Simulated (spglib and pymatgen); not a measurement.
Space group Pnma (No. 62); a = 13.754 Å, b = 9.298 Å, c = 8.652 Å, α = 90.00°, β = 90.00°, γ = 90.00°

| atom | site | symmetry | x | y | z |
|---|---|---|---|---|---|
| Rb | 8d | 1 | 0.1709 | 0.0068 | 0.9343 |
| Sm | 4c | .m. | 0.0050 | 0.2500 | 0.4254 |
| Br | 4c | .m. | 0.1798 | 0.2500 | 0.6117 |
| Br | 8d | 1 | 0.0686 | 0.5448 | 0.3328 |
| Br | 4c | .m. | 0.0105 | 0.2500 | 0.0869 |
| Br | 4c | .m. | 0.3004 | 0.2500 | 0.1506 |

The cell is strained by -3 % along [010]; perpendicular directions and fractional coordinates are kept.

Question: Give the symmetry of the changed crystal and its independent sites.

Answer: Orthorhombic, point group mmm (order 8, from 8), Pearson symbol oP32. Geometry alone; nothing is said of energy. Sites in one of the equivalent settings:

Space group Pnma (No. 62); a = 13.754 Å, b = 9.019 Å, c = 8.652 Å, α = β = γ = 90.00°

```csv
atom,site,symmetry,x,y,z
Rb,8d,1,0.1709,0.0068,0.9343
Sm,4c,.m.,0.0050,0.2500,0.4254
Br,4c,.m.,0.1798,0.2500,0.6117
Br,8d,1,0.0686,0.5448,0.3328
Br,4c,.m.,0.0105,0.2500,0.0869
Br,4c,.m.,0.3004,0.2500,0.1506
```

The structure is the DFT-relaxed one (GGA, GGA+U or r2SCAN) of Materials Project entry mp-1209518. Worked out with spglib and pymatgen to 0.01 Å.
